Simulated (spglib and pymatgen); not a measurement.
Simulated powder pattern, Cu Kα1, λ = 1.54056 Å (kinematic, ideal powder, no thermal factors, no anomalous dispersion; the 14 strongest lines at most, above 1 %, up to 2θ = 90°):

| 2θ (°) | I/Imax (%) |
|---|---|
| 29.38 | 17 |
| 29.51 | 34 |
| 34.62 | 100 |
| 34.86 | 50 |
| 36.30 | 11 |
| 42.03 | 14 |
| 52.19 | 13 |
| 55.54 | 31 |
| 55.71 | 9.3 |
| 56.03 | 15 |
| 60.94 | 22 |
| 61.25 | 43 |
| 72.16 | 11 |
| 87.18 | 8.7 |

### Question
Pick the candidate that matches the pattern.
(A) Ti3Zn3N, Fd-3m, origin choice 1 (No. 227), a = b = c = 11.4153 Å, α = β = γ = 90.00°
(B) ZnH2O2, P2₁2₁2₁ (No. 19), a = 4.7945 Å, b = 5.0422 Å, c = 8.5447 Å, α = β = γ = 90.00°
(C) ZnSnO3, R-3, hexagonal axes (No. 148), a = b = 5.3790 Å, c = 14.2947 Å, α = β = 90.00°, γ = 120.00°
(D) TiZn2O4, P4₁22 (No. 91), a = b = 6.0760 Å, c = 8.5156 Å, α = β = γ = 90.00°

### Answer
D, TiZn2O4, P4₁22 (No. 91), a = b = 6.0760 Å, c = 8.5156 Å, α = β = γ = 90.00°

Other candidates: ZnSnO3, DFT-relaxed, Materials Project mp-14628; Ti3Zn3N, DFT-relaxed, Materials Project mp-697075; ZnH2O2, DFT-relaxed, Materials Project mp-625830.

Coordinates from mp-542737 of the Materials Project (computed, not measured). (spglib and pymatgen; tolerance 0.01 Å.)
